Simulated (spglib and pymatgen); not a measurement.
Space group R-3m, hexagonal axes (No. 166); a = b = 10.4965 Å, c = 11.2127 Å, α = β = 90.00°, γ = 120.00°

| atom | site | symmetry | x | y | z |
|---|---|---|---|---|---|
| Re | 18g | .2 | 0.3478 | 0.3478 | 0.5000 |
| Pb | 6c | 3m | 0.0000 | 0.0000 | 0.3217 |
| Pb | 3a | -3m | 0.0000 | 0.0000 | 0.0000 |
| O | 18h | .m | 0.0250 | 0.5125 | 0.1444 |
| O | 18f | .2 | 0.0000 | 0.2964 | 0.0000 |
| O | 18h | .m | 0.1922 | 0.0961 | 0.1862 |

**Question.** With the formal charges Re +4, Pb +4, O -2, give the electrostatic site potentials and the Ewald energy per formula unit.

**Answer.** Ewald energy -392.20 eV per Re2PbO6 (-37842 kJ/mol). Potentials: Re (18g) -47.90 V, Pb (6c) -31.81 V, Pb (3a) -32.61 V, O (18h at 0.025, 0.512, 0.144) 22.75 V, O (18f) 21.35 V, O (18h at 0.192, 0.096, 0.186) 24.11 V (zero of potential: the cell average). This is the point-charge term alone, without repulsion, polarisation or covalency.

Coordinates from mp-558655 of the Materials Project (computed, not measured). By spglib and pymatgen, symprec 0.01 Å.
